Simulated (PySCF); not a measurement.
Gas-phase reaction: SiO2 + SO3 ⇌ SiS + 5 O

Method: PySCF energies (xtb for GFN2) plus ideal-gas RRHO corrections (1 bar). The comparison is the NASA 1993 polynomial table, which mixes measured and estimated data. After a fit of one offset per element over all species, the range-separated, M06-2X, PBE0/def2-QZVP and CCSD(T)/def2-TZVPP enthalpies, where run, lie to one side of the table for SiO2 (+35 kJ/mol): a fault of the table's entry, another state or a shared error of the levels is possible; this was not checked at source. † marks an energy on the PBE0/def2-TZVP geometry and frequencies; other levels use their own. MP2 and CCSD(T) freeze the core. Open shells (unrestricted): O (multiplicity 3, electronic degeneracy 9); the rest are closed-shell singlets. GFN2 has no spin-polarisation term. Spin-orbit splitting is ignored; it lowers the true energy and changes the entropy of O. B3LYP is the form with VWN-RPA correlation. MP2 isn't extrapolated to the basis-set limit; its ΔH°(298 K) is 1778.0 kJ in def2-SVP and 2147.6 kJ in def2-TZVPP. CCSD(T) isn't extrapolated to the basis-set limit; its ΔH°(298 K) is 1562.5 kJ in def2-SVP and 1908.5 kJ in def2-TZVPP. The harmonic model lacks anharmonicity and excited electronic states, which grow with temperature; levels with a mode under 35 cm⁻¹ are left out. The table's entry may be an old estimate for SiO2, SiS (not checked at source). Warning, large T1 diagnostic: SiO2, SiS (CCSD(T)/def2-SVP†).

| level | ΔH°(298 K), kJ | minus table | ΔG°(2000 K), kJ |
|---|---|---|---|
| table | 2053.0 | - | 919.0 |
| B3LYP/def2-TZVP† | 1969.5 | -83.5 | 837.6 |
| BLYP/def2-TZVP† | 2088.6 | 35.6 | 956.7 |
| CCSD(T)/def2-SVP† | 1562.5 | -490.5 | 430.6 |
| GFN2-xTB | 4087.4 | 2034.4 | 2956.8 |
| MP2/def2-TZVPP† | 2147.6 | 94.6 | 1015.7 |
| PBE/def2-SVP | 2041.6 | -11.4 | 923.1 |
| PBE0/def2-SVP† | 1763.6 | -289.4 | 631.7 |
| r2SCAN/def2-TZVP† | 2070.8 | 17.8 | 939.0 |
| LDA/def2-TZVP† | 2658.7 | 605.7 | 1526.8 |
| ωB97X-V/def2-TZVP† | 2010.4 | -42.6 | 878.5 |
